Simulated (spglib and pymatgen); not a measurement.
**RbNaTiO₃: a form to analyse**

The cell below is in an arbitrary setting: basis, origin, orientation and order of atoms are not standard.

```
RbNaTiO3
1.0
    7.80774    -0.20315    -1.58842
   -5.70848    -5.76086     2.00674
   -2.32525    -7.85111    -2.42227
Na O Rb Ti
2 6 2 2
Cartesian
 -1.75257  -6.17578   0.89932
 -3.84173  -8.60464   0.27403
  1.81323  -7.85506  -1.20696
  6.10868  -1.36765  -1.21486
 -1.92716  -4.06912  -0.22827
 -1.82655  -7.89715  -0.72204
  2.04133  -4.95044  -0.60513
 -0.38453  -8.97353  -2.53363
 -1.99361 -11.53832  -0.92963
 -5.92595 -11.09321  -0.31930
  0.04270  -8.47168  -0.64571
  0.07147  -0.54788  -0.18768
```

Q: Reduce this cell to its standard setting and name the space group.

A: Monoclinic, point group 2/m, Pearson symbol mS24; the primitive cell holds 12 atoms. Sites, in one of the equivalent choices of origin:

Space group C2/c (No. 15); a = 5.952 Å, b = 11.188 Å, c = 5.586 Å, α = γ = 90.00°, β = 92.68°

```json
[
 {"atom": "Rb", "site": "4e", "symmetry": "2", "x": "0.0000", "y": "0.2675", "z": "0.2500"},
 {"atom": "Na", "site": "4e", "symmetry": "2", "x": "0.0000", "y": "0.5755", "z": "0.2500"},
 {"atom": "Ti", "site": "4e", "symmetry": "2", "x": "0.0000", "y": "0.0517", "z": "0.7500"},
 {"atom": "O", "site": "8f", "symmetry": "1", "x": "0.2137", "y": "0.0089", "z": "0.4979"},
 {"atom": "O", "site": "4e", "symmetry": "2", "x": "0.0000", "y": "0.2104", "z": "0.7500"}
]
```

Structure: Materials Project mp-556185, relaxed with DFT. Worked out with spglib and pymatgen to 0.01 Å.
